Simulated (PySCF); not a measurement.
Gas-phase reaction: 2 N + C3H6 (propylene) ⇌ 2 HCN + CH4

Method: PySCF energies plus ideal-gas RRHO corrections (1 bar). The comparison is the NASA 1993 polynomial table, which mixes measured and estimated data. † marks an energy on the PBE0/def2-TZVP geometry and frequencies; other levels use their own. 6-31G* has spherical d functions here. Open shells (unrestricted): N (multiplicity 4); the rest are closed-shell singlets. B3LYP is the form with VWN-RPA correlation. The harmonic model lacks anharmonicity and excited electronic states, which grow with temperature; levels with a mode under 35 cm⁻¹ are left out. Internal rotation in C3H6 (propylene) is treated as a harmonic vibration of one conformer, which makes the entropy rough.

| level | ΔH°(298 K), kJ | minus table | ΔG°(600 K), kJ |
|---|---|---|---|
| table | -769.7 | - | -779.5 |
| B3LYP/6-31G* | -754.3 | 15.4 | -764.5 |
| HF/6-31G* | -271.5 | 498.2 | -281.5 |
| PBE/def2-SVP | -819.5 | -49.8 | -829.9 |
| r2SCAN/def2-TZVP† | -730.2 | 39.5 | -740.3 |
| LDA/def2-TZVP† | -890.5 | -120.8 | -900.6 |
